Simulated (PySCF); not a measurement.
PySCF job for CH₆AsBO, SMILES COB[AsH2], B3LYP-D3(BJ)/def2-SVP. Geometry optimised at B3LYP-D3(BJ)/def2-SVP. The structure was generated by enumeration, and PubChem lists no compound with its InChIKey, so it may never have been made. One conformer was computed; it need not be the lowest.

```python
import numpy as np
from pyscf import gto, scf, dft, df
from pyscf.hessian import thermo

mol = gto.M(
    atom='''
    B     0.40728321    0.47358029   -0.60922159
    As   -0.19381942   -0.04121223    1.27851178
    H    -1.60177847   -0.47907022    0.88499750
    H    -0.61242443    1.37714832    1.65809078
    H     1.14629516    1.42227661   -0.77563669
    O     0.06405518   -0.31221573   -1.63949501
    C     0.50935679   -0.10663039   -2.97017284
    H     1.05815711   -0.99965976   -3.30735015
    H    -0.36549168    0.03313170   -3.62386714
    H     1.16628486    0.77578370   -3.04401820
    ''',
    basis='def2-SVP',
    charge=0,
    spin=0,
    max_memory=1600,
    verbose=3,
)
mf = dft.RKS(mol, xc='b3lyp').density_fit(auxbasis='def2-universal-jkfit')
mf.disp = 'd3bj'
mf.grids.level = 3
mf.conv_tol = 1e-11
mf.max_cycle = 100
mf.kernel()

# [left out here: the lines that compute and print the analytic Hessian (its translational invariance restored by hand, since the grid's response is missing), thermochemistry and intensities]
```

It prints:

```
converged SCF energy = -2377.36764831085

WARN: DFTD3 does not support analytical Hessian, using finite difference


WARN: Mole.unit (angstrom) is changed to Bohr

Mode                                 0                   1                   2
Irrep
Freq [cm^-1]                      121.5818            152.5681            163.9646
Reduced mass [au]                   1.1160              2.7848              1.6786
Force const [Dyne/A]                0.0097              0.0382              0.0266
Char temp [K]                     174.9291            219.5115            235.9086
Normal mode                   x     y     z       x     y     z       x     y     z
       0   B                 0.00  0.02  0.00   -0.09  0.07 -0.01    0.06 -0.12 -0.00
       1  As                 0.00 -0.01 -0.01    0.02 -0.01 -0.00    0.00  0.01  0.02
       2   H                -0.11  0.32  0.03    0.04 -0.15  0.08    0.13 -0.36 -0.02
       3   H                 0.31  0.04  0.16   -0.11 -0.07  0.07   -0.33  0.00 -0.29
       4   H                 0.05 -0.01  0.00   -0.06  0.04 -0.00    0.22 -0.23  0.05
       5   O                -0.05  0.04  0.00   -0.12  0.08 -0.02   -0.08  0.02 -0.06
       6   C                 0.02 -0.03  0.02    0.10 -0.07  0.03    0.02  0.03 -0.03
       7   H                 0.41  0.13  0.23   -0.03 -0.20  0.16    0.20  0.11  0.06
       8   H                 0.04 -0.50 -0.10    0.22  0.06 -0.10    0.06 -0.14 -0.11
       9   H                -0.31  0.21 -0.07    0.28 -0.20  0.07   -0.11  0.14 -0.00
Mode                                 3                   4                   5
Irrep
Freq [cm^-1]                      190.8622            301.1779            534.4819
Reduced mass [au]                   2.5731              4.8147              1.2899
Force const [Dyne/A]                0.0552              0.2573              0.2171
Char temp [K]                     274.6083            433.3279            769.0005
Normal mode                   x     y     z       x     y     z       x     y     z
       0   B                 0.12  0.08  0.05    0.01  0.04 -0.04    0.05  0.05 -0.08
       1  As                -0.01 -0.01 -0.03   -0.01 -0.01  0.05    0.00 -0.01  0.03
       2   H                 0.12 -0.21 -0.25   -0.02  0.03  0.04    0.10  0.27 -0.67
       3   H                -0.28 -0.09 -0.03    0.00  0.00  0.03   -0.04  0.06 -0.24
       4   H                 0.17  0.03  0.03   -0.02  0.08  0.02   -0.16  0.16 -0.31
       5   O                 0.02  0.08  0.08    0.07  0.08 -0.09   -0.05 -0.03 -0.01
       6   C                -0.07 -0.07  0.04   -0.01 -0.07 -0.14    0.01  0.01  0.01
       7   H                -0.08 -0.10  0.11   -0.07 -0.13 -0.08    0.03  0.02  0.01
       8   H                -0.12 -0.17  0.08   -0.06 -0.12 -0.09    0.06  0.05 -0.04
       9   H                -0.09 -0.07 -0.12    0.01 -0.10 -0.29    0.03  0.01  0.10
Mode                                 6                   7                   8
Irrep
Freq [cm^-1]                      588.0082            742.2068            859.9341
Reduced mass [au]                   1.2492              1.6165              1.4922
Force const [Dyne/A]                0.2545              0.5247              0.6501
Char temp [K]                     846.0129           1067.8703           1237.2537
Normal mode                   x     y     z       x     y     z       x     y     z
       0   B                 0.05  0.05 -0.08   -0.08 -0.11  0.12    0.14 -0.09  0.02
       1  As                -0.01  0.01  0.01    0.01  0.01 -0.01   -0.01  0.01 -0.01
       2   H                 0.04 -0.10 -0.00    0.13  0.11 -0.54    0.01 -0.17  0.17
       3   H                -0.18 -0.25  0.73   -0.08 -0.13  0.38    0.10 -0.03  0.20
       4   H                 0.24 -0.12 -0.22   -0.14 -0.04  0.25   -0.57  0.43 -0.12
       5   O                -0.02 -0.06 -0.01    0.01  0.02 -0.02   -0.03  0.02 -0.01
       6   C                 0.01  0.01 -0.01    0.01 -0.00 -0.04   -0.00  0.00 -0.00
       7   H                 0.04  0.06 -0.06   -0.02 -0.03 -0.02   -0.00 -0.02  0.05
       8   H                 0.02  0.04 -0.02   -0.01 -0.03 -0.02    0.03  0.00 -0.05
       9   H                -0.02  0.04  0.07    0.01 -0.01 -0.09    0.03 -0.02  0.02
Mode                                 9                  10                  11
Irrep
Freq [cm^-1]                      991.5123            997.2474           1109.6409
Reduced mass [au]                   1.7914              1.5056              1.3897
Force const [Dyne/A]                1.0376              0.8822              1.0081
Char temp [K]                    1426.5655           1434.8170           1596.5262
Normal mode                   x     y     z       x     y     z       x     y     z
       0   B                -0.02 -0.08 -0.05   -0.04 -0.03 -0.05    0.04  0.03 -0.08
       1  As                 0.01 -0.00 -0.00   -0.01  0.00  0.00    0.00  0.00  0.00
       2   H                -0.17  0.39  0.13    0.20 -0.44 -0.21    0.01  0.02 -0.06
       3   H                -0.45 -0.13  0.01    0.50  0.12  0.08   -0.01 -0.01  0.04
       4   H                -0.08 -0.06 -0.21    0.04 -0.13 -0.21    0.00  0.20  0.73
       5   O                 0.05  0.06 -0.07    0.05  0.04 -0.06    0.00 -0.02 -0.07
       6   C                -0.03 -0.00  0.12   -0.03 -0.00  0.11   -0.05 -0.05  0.07
       7   H                -0.07 -0.04  0.14   -0.06 -0.02  0.10    0.08  0.07 -0.04
       8   H                -0.05 -0.05  0.13   -0.04 -0.04  0.11    0.06  0.09 -0.05
       9   H                -0.01 -0.02  0.00   -0.02 -0.01  0.01   -0.07 -0.01  0.30
Mode                                12                  13                  14
Irrep
Freq [cm^-1]                     1181.2842           1188.6977           1383.6233
Reduced mass [au]                   1.2929              1.4050              3.1702
Force const [Dyne/A]                1.0630              1.1697              3.5758
Char temp [K]                    1699.6050           1710.2713           1990.7259
Normal mode                   x     y     z       x     y     z       x     y     z
       0   B                 0.00 -0.00  0.00   -0.01  0.00  0.09    0.04  0.09  0.15
       1  As                 0.00 -0.00  0.00    0.00 -0.00 -0.00    0.00 -0.00 -0.00
       2   H                -0.00  0.00 -0.00   -0.01  0.01  0.03   -0.01  0.01  0.04
       3   H                 0.00  0.00 -0.01   -0.01 -0.00 -0.02   -0.01  0.00 -0.03
       4   H                -0.04  0.03 -0.02    0.01 -0.07 -0.31    0.05  0.05 -0.10
       5   O                -0.04  0.03 -0.01    0.04  0.05 -0.01   -0.02 -0.07 -0.11
       6   C                 0.10 -0.07  0.02   -0.06 -0.09 -0.03   -0.02  0.01  0.10
       7   H                 0.01  0.09 -0.58    0.26  0.17 -0.20   -0.07  0.08 -0.23
       8   H                -0.24  0.09  0.51    0.15  0.25 -0.26    0.16 -0.09 -0.18
       9   H                -0.24  0.17 -0.04   -0.11 -0.01  0.53    0.04 -0.05 -0.33
Mode                                15                  16                  17
Irrep
Freq [cm^-1]                     1467.1042           1470.6992           1494.1265
Reduced mass [au]                   1.0410              1.0738              1.4176
Force const [Dyne/A]                1.3201              1.3684              1.8646
Char temp [K]                    2110.8363           2116.0086           2149.7153
Normal mode                   x     y     z       x     y     z       x     y     z
       0   B                -0.00 -0.00 -0.00   -0.01 -0.02 -0.03   -0.02 -0.06 -0.09
       1  As                 0.00 -0.00  0.00    0.00  0.00  0.00   -0.00  0.00  0.00
       2   H                -0.00  0.00  0.00   -0.00  0.00 -0.01    0.00 -0.00 -0.02
       3   H                 0.00  0.00 -0.00   -0.00 -0.00  0.01    0.00 -0.00  0.02
       4   H                -0.00  0.00 -0.00   -0.02 -0.02  0.02   -0.04 -0.04  0.05
       5   O                -0.01  0.01 -0.00   -0.00  0.00  0.02    0.01  0.04  0.09
       6   C                -0.04  0.03 -0.01   -0.04 -0.04  0.02   -0.01  0.01  0.05
       7   H                 0.34  0.31 -0.19    0.47  0.23  0.15   -0.13  0.13 -0.53
       8   H                -0.24 -0.35  0.21    0.06  0.56  0.04    0.31 -0.18 -0.43
       9   H                 0.56 -0.41  0.11    0.02 -0.11 -0.55    0.01 -0.04 -0.21
Mode                                18                  19                  20
Irrep
Freq [cm^-1]                     2186.1658           2202.1368           2547.2228
Reduced mass [au]                   1.0194              1.0221              1.0957
Force const [Dyne/A]                2.8705              2.9202              4.1888
Char temp [K]                    3145.4058           3168.3845           3664.8865
Normal mode                   x     y     z       x     y     z       x     y     z
       0   B                -0.00  0.00 -0.00    0.00  0.00  0.00   -0.05 -0.07  0.01
       1  As                -0.01  0.01  0.00    0.01  0.01  0.00   -0.00 -0.00 -0.00
       2   H                 0.55  0.20  0.15   -0.72 -0.23 -0.20    0.01  0.00  0.00
       3   H                 0.20 -0.73 -0.22    0.17 -0.56 -0.15   -0.00  0.01  0.01
       4   H                 0.01  0.00  0.00    0.01  0.01 -0.01    0.58  0.75 -0.12
       5   O                 0.00  0.00  0.00   -0.00 -0.00 -0.00   -0.00  0.00  0.00
       6   C                 0.00  0.00 -0.00    0.00 -0.00 -0.00    0.00  0.00  0.00
       7   H                -0.00 -0.00 -0.00    0.00 -0.00 -0.00   -0.00  0.01 -0.00
       8   H                -0.00 -0.00  0.00   -0.00 -0.00  0.00    0.01  0.00 -0.00
       9   H                 0.00  0.00  0.00    0.00  0.00  0.00   -0.00 -0.01 -0.01
Mode                                21                  22                  23
Irrep
Freq [cm^-1]                     3021.9821           3116.4758           3122.3799
Reduced mass [au]                   1.0312              1.1071              1.1078
Force const [Dyne/A]                5.5485              6.3355              6.3632
Char temp [K]                    4347.9594           4483.9148           4492.4096
Normal mode                   x     y     z       x     y     z       x     y     z
       0   B                 0.00  0.00  0.00    0.00  0.00  0.00   -0.00  0.00 -0.00
       1  As                -0.00  0.00 -0.00    0.00  0.00 -0.00   -0.00  0.00 -0.00
       2   H                 0.00 -0.00  0.00    0.00  0.00 -0.00    0.00 -0.00 -0.00
       3   H                 0.00 -0.00 -0.00    0.00  0.00  0.00    0.00 -0.00  0.00
       4   H                -0.01 -0.01 -0.00    0.00  0.00  0.00    0.00 -0.00  0.00
       5   O                 0.00  0.00 -0.00   -0.00 -0.00 -0.00    0.00 -0.00  0.00
       6   C                 0.02  0.01 -0.04   -0.04 -0.07 -0.03   -0.07  0.05 -0.02
       7   H                -0.26  0.42  0.15   -0.26  0.40  0.14    0.31 -0.53 -0.19
       8   H                 0.41 -0.06  0.30    0.33 -0.07  0.24    0.56 -0.08  0.41
       9   H                -0.39 -0.53  0.04    0.41  0.56 -0.03    0.01  0.04 -0.00
temperature 298.1500 [K]
pressure 101325.00 [Pa]
Rotational constants [GHz] 30.88310 1.56845 1.52604
Symmetry number 1
Zero-point energy (ZPE) 0.07093 [Eh]   186229.161 [J/mol]
                           tot       elec      trans        rot        vib
Entropy [J/mol/K]       334.105      0.000    168.432    108.274     57.399
Cv [J/mol/K]             86.102      0.000     12.472     12.472     61.158
Cp [J/mol/K]             94.416      0.000     20.786     12.472     61.158
Internal energy [J/mol]                      3718.434   3718.434 195765.000
Internal energy [Eh]   -2377.29025  -2377.36765
Enthalpy [J/mol]                             6197.391   3718.434 195765.000
Enthalpy [Eh]          -2377.28931
Gibbs free energy [J/mol]                  -44020.624 -28563.371 178651.469
Gibbs free energy [Eh] -2377.32725
static polarisability / bohr^3: [[48.081  3.625 -6.733]
 [ 3.622 49.731  1.529]
 [-6.745  1.523 75.252]]
largest difference of analytic and finite-field dipole derivatives / e: 0.0018713149549915986
mode   freq/cm-1   IR/(km/mol)   Raman/(A^4/amu)   depolarisation
   1      121.58         0.690             0.281            0.750
   2      152.57         2.616             0.336            0.598
   3      163.96         1.229             0.269            0.748
   4      190.86         1.714             0.838            0.712
   5      301.18         4.978             4.787            0.119
   6      534.48        12.134             5.788            0.740
   7      588.01        13.697            15.812            0.486
   8      742.21         9.617            15.880            0.568
   9      859.93         8.739             4.075            0.588
  10      991.51        13.534            28.124            0.590
  11      997.25        87.048            21.757            0.691
  12     1109.64        14.149             3.233            0.579
  13     1181.28         1.444             1.177            0.750
  14     1188.70        63.865             2.127            0.538
  15     1383.62       433.850             1.599            0.376
  16     1467.10         3.972            20.505            0.749
  17     1470.70         7.965            20.513            0.721
  18     1494.13        74.305            10.220            0.645
  19     2186.17        80.515           199.077            0.143
  20     2202.14        94.246           135.493            0.728
  21     2547.22       150.749            90.501            0.258
  22     3021.98        58.163           161.141            0.007
  23     3116.48        21.178            73.929            0.594
  24     3122.38        18.817           103.519            0.750
max |gradient| / (hartree/bohr): 8.519149689036427e-05
APT charges: [ 0.8304  0.14   -0.1391 -0.139  -0.221  -0.9344  0.5591 -0.0363 -0.0323
 -0.0273]
```

The calculation finished and met its thresholds.
